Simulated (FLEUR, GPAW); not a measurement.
A GPAW input for a self-consistent single point of ZnCu (P1, 2 atoms in the cell) (DFT PBEsol, plane waves, GPAW PAW datasets PBEsol (made by gpaw-setup)):

```python
from ase import Atoms
from ase.units import GPa
from gpaw import GPAW

atoms = Atoms(['Zn', 'Cu'],
              cell=[[1.488040, -2.121280, 0.000000],
                    [1.488040, 2.121280, 0.000000],
                    [0.000000, 0.000000, 4.140750]],
              positions=[[1.473219, -0.018243, 2.173728],
                         [0.014821, 0.018243, -0.103353]],
              pbc=True)

calc = GPAW(mode={'name': 'pw', 'ecut': 850},
            xc='PBEsol',
            kpts=(11, 11, 7),
            occupations={'name': 'methfessel-paxton', 'width': 0.2, 'order': 0},
            nbands=-6,
            symmetry={'symmorphic': False, 'tolerance': 0.0005},
            maxiter=150)

atoms.calc = calc

energy = atoms.get_potential_energy()
print('Energy (eV):', round(energy, 6))
forces = atoms.get_forces()
print('Forces (eV/Ang):')
print(forces.round(5))
stress = atoms.get_stress()
print('Stress (GPa, Voigt):', (stress / GPa).round(4))
```

Problem. Give the FLEUR input for the same structure, mesh, smearing and functional.

Solution. One input that does it (others would too):

Input of the input generator:

```
scf ZnCu
&input film=f /
0.5742763952 -0.8186614819 0.0000000000
0.5742763952 0.8186614819 0.0000000000
0.0000000000 0.0000000000 1.5980316277
4.8965760846
1.0 1.0 1.0

2
30 0.4993200000 0.4907200000 0.5249600000
29 0.0006800000 0.0092800000 -0.0249600000

&comp jspins=1 /
&exco xctyp='PBEs' /
&kpt div1=11 div2=11 div3=7 /
&end /
```

```xml
<?xml version="1.0" encoding="UTF-8" standalone="no"?>
<fleurInput fleurInputVersion="0.39">
   <comment>
      scf ZnCu                                                                                            
   </comment>
   <calculationSetup>
      <cutoffs Kmax="3.9" Gmax="11.7" GmaxXC="11.7" numbands="0"/>
      <scfLoop itmax="100" minDistance="0.00001" maxIterBroyd="40" imix="Anderson" alpha="0.05" precondParam="0.0" spinf="2.0"/>
      <coreElectrons ctail="T" frcor="F" kcrel="0" coretail_lmax="0"/>
      <xcFunctional name="PBEs" relativisticCorrections="F"/>
      <magnetism jspins="1"/>
      <soc l_soc="F" theta="0.0" phi="0.0" spav="F"/>
      <expertModes spex="0" secvar="F"/>
      <geometryOptimization l_f="T" forcealpha="1.0" forcemix="BFGS" epsdisp="0.00001" epsforce="0.00001"/>
      <ldaU l_linMix="F" mixParam="0.05" spinf="1.0"/>
   </calculationSetup>
   <cell>
      <bzIntegration valenceElectrons="23.0" mode="gauss" fermiSmearingEnergy="0.00734986">
         <kPointListSelection listName="default-1"/>
         <!-- k-points included here -->
         <xi:include xmlns:xi="http://www.w3.org/2001/XInclude" href="kpts.xml"> </xi:include>
      </bzIntegration>
      <!-- symmetry operations included here -->
      <xi:include xmlns:xi="http://www.w3.org/2001/XInclude" href="sym.xml"> </xi:include>
      <bulkLattice scale="1.0">
         <bravaisMatrix>
            <row-1>    2.8119880626866181    -4.0086382336547359     0.0000000000000000</row-1>
            <row-2>    2.8119880626866181     4.0086382336547359     0.0000000000000000</row-2>
            <row-3>    0.0000000000000000     0.0000000000000000     7.8248834506302316</row-3>
         </bravaisMatrix>
      </bulkLattice>
   </cell>
   <atomSpecies>
      <species name="Zinc (Zn)" element="Zn" atomicNumber="30">
         <mtSphere radius="2.04" gridPoints="721" logIncrement="0.017"/>
         <atomicCutoffs lmax="8" lnonsphr="6"/>
         <electronConfig flipSpins="F">
            <coreConfig>(1s1/2) (2s1/2) (2p1/2) (2p3/2) (3s1/2) (3p1/2) (3p3/2)</coreConfig>
            <valenceConfig>(4s1/2) (3d3/2) (3d5/2)</valenceConfig>
         </electronConfig>
         <energyParameters s="4" p="4" d="3" f="4"/>
         <lo type="HELO" l="2" n="4" eDeriv="0"/>
      </species>
      <species name="Copper (Cu)" element="Cu" atomicNumber="29">
         <mtSphere radius="2.04" gridPoints="721" logIncrement="0.017"/>
         <atomicCutoffs lmax="8" lnonsphr="6"/>
         <electronConfig flipSpins="F">
            <coreConfig>(1s1/2) (2s1/2) (2p1/2) (2p3/2) (3s1/2) (3p1/2) (3p3/2)</coreConfig>
            <valenceConfig>(4s1/2) (3d3/2) (3d5/2)</valenceConfig>
            <stateOccupation state="(4s1/2)" spinUp="0.5" spinDown="0.5"/>
         </electronConfig>
         <energyParameters s="4" p="4" d="3" f="4"/>
         <lo type="HELO" l="2" n="4" eDeriv="0"/>
      </species>
   </atomSpecies>
   <atomGroups>
      <atomGroup species="Zinc (Zn)">
         <relPos label="                   1">.4993200000 .4907200000 -.4750400000</relPos>
         <force calculate="T" relaxXYZ="TTT"/>
      </atomGroup>
      <atomGroup species="Copper (Cu)">
         <relPos label="                   2">.0006800000 .0092800000 -.0249600000</relPos>
         <force calculate="T" relaxXYZ="TTT"/>
      </atomGroup>
   </atomGroups>
   <output dos="F" band="F" slice="F">
      <checks vchk="F" cdinf="F"/>
      <bandDOS minEnergy="-.5*Htr" maxEnergy="0.5*Htr" sigma="0.015" storeEVData="T"/>
      <vacuumDOS vacdos="F" integ="F" star="F" nstars="0" locx1="0.0" locy1="0.0" locx2="0.0" locy2="0.0" nstm="0" tworkf="0.0"/>
      <unfoldingBand unfoldBand="F" supercellX="1" supercellY="1" supercellZ="1"/>
      <plotting iplot="0" polar="F">
         <plot TwoD="T" vec1="  1.0  0.0  0.0" vec2="  0.0  1.0  0.0" vec3="  0.0  0.0  1.0" zero="  0.0  0.0  0.0" file="plot"/>
      </plotting>
      <chargeDensitySlicing numkpt="0" minEigenval="0.0" maxEigenval="0.0" nnne="0" pallst="F"/>
      <specialOutput eonly="F"/>
      <magneticCircularDichroism mcd="F" energyLo="-10.0" energyUp="0.0"/>
   </output>
  <!-- We include the file relax.xml here to enable relaxations (see documentation) -->
  <xi:include xmlns:xi="http://www.w3.org/2001/XInclude" href="relax.xml"> <xi:fallback/> </xi:include>
</fleurInput>
```

Basis settings and potentials, where a program has them, do not carry over. This input uses DFT, PBEsol, all-electron FLAPW (FLEUR), scalar-relativistic valence.

The starting cell comes from a database of computed structures (which also holds hypothetical and non-ambient phases and stackings), without a prior relaxation at this level. Its atoms were displaced at random from the sites of space group no. 65.
